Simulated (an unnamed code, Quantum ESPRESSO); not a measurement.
**One structure in several programs: La₃Al (Pm-3m, 4 atoms in the cell)**

Self-consistent single point.

```
CELL_PARAMETERS angstrom
      4.97745     0.00000     0.00000
      0.00000     4.97745     0.00000
      0.00000     0.00000     4.97745
ATOMIC_POSITIONS crystal
  La 0.00000 0.50000 0.50000
  La 0.50000 0.00000 0.50000
  La 0.50000 0.50000 0.00000
  Al 0.00000 0.00000 0.00000
```

Shared settings, as the unnamed code writes them: kpoints.mp_grid.grid = 9 9 9; scf.occupations.method = gaussian; scf.occupations.width = 0.2 eV. Potentials and cutoffs stand in the table.

```json
[
 {"code": "Quantum ESPRESSO", "model": "LDA (PZ), GBRV 1.5 ultrasoft (LDA) pseudopotentials", "pressure (GPa)": "-3.42", "cutoff": "40 Ry"},
 {"code": "unnamed code", "model": "LDA (PW92), PAW files made with PBE", "pressure (GPa)": "-3.58", "cutoff": "420 eV"}
]
```

The spread over the programs that give each value: pressure within 0.16 GPa.

The unnamed code's pressure is given at a fixed set of plane waves, as the other plane-wave codes print theirs. The same LDA comes in different parametrisations, which differ slightly.

The starting cell comes from a database of computed structures (which also holds hypothetical and non-ambient phases and stackings), without a prior relaxation at this level.

Left out of this page: Elk and FLEUR (not drawn, or without a comparable value).

Keys are those of the unnamed code.
